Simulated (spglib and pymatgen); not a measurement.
# HfRh₃: a form to analyse

```cif
data_HfRh3
_chemical_formula_sum 'Hf1 Rh3'
_space_group_name_H-M_alt 'Pm-3m'
_space_group_IT_number 221
_space_group_name_Hall '-P 4 2 3'
_cell_length_a 3.91422
_cell_length_b 3.91422
_cell_length_c 3.91422
_cell_angle_alpha 90.000
_cell_angle_beta 90.000
_cell_angle_gamma 90.000
loop_
_atom_site_label
_atom_site_type_symbol
_atom_site_symmetry_multiplicity
_atom_site_Wyckoff_symbol
_atom_site_fract_x
_atom_site_fract_y
_atom_site_fract_z
_atom_site_occupancy
Hf1 Hf 1 a 0.00000 0.00000 0.00000 1
Rh1 Rh 3 c 0.00000 0.50000 0.50000 1
```

Problem. Which lines does a powder of this crystal give with Cu Kα radiation (λ = 1.54184 Å)?

Solution. Simulated powder pattern, Cu Kα, λ = 1.54184 Å (kinematic, ideal powder, no thermal factors, no anomalous dispersion; the 30 strongest lines at most, above 1 %, up to 2θ = 90°):

```csv
2θ (°),I/Imax (%),hkl
22.72,6.1,(100)
32.35,5.5,(110)
39.89,100,(111)
46.40,48,(200)
52.26,3.4,(210)
57.69,2.6,(211)
67.71,31,(220)
72.44,1.8,(221)+(300)
77.05,1.2,(310)
81.57,37,(311)
86.04,11,(222)
```

The structure is the DFT-relaxed one (GGA, GGA+U or r2SCAN) of Materials Project entry mp-1027. Analysis: spglib and pymatgen, 0.01 Å.
